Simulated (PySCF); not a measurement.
C2H6O2Si2, SMILES C1=CO[SiH2][SiH2]O1.

The structure is a stationary point at B3LYP-D3(BJ)/def2-SVP. This is a generated structure with no PubChem entry under its InChIKey; it may be hypothetical.

Vertical ionisation energy (IE) and electron affinity (EA) in eV. Rows of orbital energies are one-electron estimates. Where ΔSCF, EOM or ADC give a negative EA the extra electron is unbound and the value depends on the basis.

```json
[
 {"level": "−ε(HOMO), −ε(LUMO), CAM-B3LYP/def2-TZVP (PySCF)", "IE": "7.60", "EA": "-0.18"},
 {"level": "−ε(HOMO), −ε(LUMO), PBE/def2-TZVP (PySCF)", "IE": "5.11", "EA": "1.73"}
]
```
